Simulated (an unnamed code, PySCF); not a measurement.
CH₆O₂Si₂, SMILES [SiH3][SiH2]C(O)=O.

Coordinates come from a ωB97X-D3(BJ)/def2-SVP optimisation. One conformer was computed; it need not be the lowest.

Vertical ionisation energy (IE) and electron affinity (EA) in eV. Rows of orbital energies are one-electron estimates. Where ΔSCF, EOM or ADC give a negative EA the extra electron is unbound and the value depends on the basis.

```csv
level,IE,EA
"−ε(HOMO), −ε(LUMO), r2SCAN/def2-TZVP (PySCF)",6.64,1.75
"−ε(HOMO), −ε(LUMO), PBE/def2-TZVP (PySCF)",6.36,1.93
"ΔSCF, PBE0/def2-SVPD (unnamed code), final states of multiplicity 2 and 2",9.83,-0.77
"ΔSCF, PBE/def2-SVPD (unnamed code), final states of multiplicity 2 and 2",9.48,-0.62
```

Task: What vertical singlet–triplet gap does ΔSCF give with PBE0/def2-SVPD (unnamed code) and with PBE/def2-SVPD (unnamed code)? (Estimate from the structure and the level; the computed values follow.)

Result: 4.26 and 4.23 eV (triplet above singlet where positive).
